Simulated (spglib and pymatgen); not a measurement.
**YAlGeO5 structure problem**

```cif
data_Al4Ge4O20Y4
_chemical_formula_sum 'Y4 Al4 Ge4 O20'
_space_group_name_H-M_alt 'Pbam'
_space_group_IT_number 55
_space_group_name_Hall '-P 2 2ab'
_cell_length_a 7.32674
_cell_length_b 8.41989
_cell_length_c 5.67449
_cell_angle_alpha 90.000
_cell_angle_beta 90.000
_cell_angle_gamma 90.000
loop_
_atom_site_label
_atom_site_type_symbol
_atom_site_symmetry_multiplicity
_atom_site_Wyckoff_symbol
_atom_site_fract_x
_atom_site_fract_y
_atom_site_fract_z
_atom_site_occupancy
Y1 Y 4 g 0.35725 0.32610 0.00000 1
Al1 Al 4 f 0.00000 0.50000 0.24957 1
Ge1 Ge 4 h 0.12025 0.14426 0.50000 1
O1 O 4 g 0.33913 0.05324 0.00000 1
O2 O 4 h 0.34659 0.06891 0.50000 1
O3 O 8 i 0.10570 0.28738 0.25326 1
O4 O 4 e 0.00000 0.00000 0.28515 1
```

Q: List the strongest reflections for Cu Kα radiation (λ = 1.54184 Å).

A: Simulated powder pattern, Cu Kα, λ = 1.54184 Å (kinematic, ideal powder, no thermal factors, no anomalous dispersion; the 30 strongest lines at most, above 1 %, up to 2θ = 90°):

```tsv
2θ (°)	d (Å)	I/Imax (%)	hkl
16.04	5.527	7.6	(110)
26.36	3.381	4.9	(021)
29.09	3.070	76	(121)
30.94	2.891	100	(211)
31.53	2.837	19	(002)
34.21	2.621	23	(130)
35.57	2.524	14	(112)
38.25	2.353	5.4	(022)
40.20	2.243	7.8	(202)
41.67	2.168	8.7	(212)+(311)
44.80	2.023	6.6	(140)
45.83	1.980	16	(321)+(222)
47.21	1.925	22	(132)
47.73	1.906	13	(141)
49.47	1.842	9.7	(330)
49.78	1.832	9.1	(400)
54.26	1.691	12	(042)
54.64	1.680	6.9	(420)
54.65	1.679	13	(123)
55.78	1.648	18	(213)
59.86	1.545	20	(332)
60.13	1.539	14	(402)
62.91	1.477	13	(251)
65.83	1.419	9.4	(004)
66.33	1.409	4.8	(323)
67.83	1.382	8.4	(143)+(440)
69.97	1.345	6.8	(521)
76.33	1.248	5.4	(134)
80.79	1.190	6.3	(253)
81.42	1.182	4.7	(611)
```

Structure: Materials Project mp-540905, relaxed with DFT. Worked out with spglib and pymatgen to 0.01 Å.
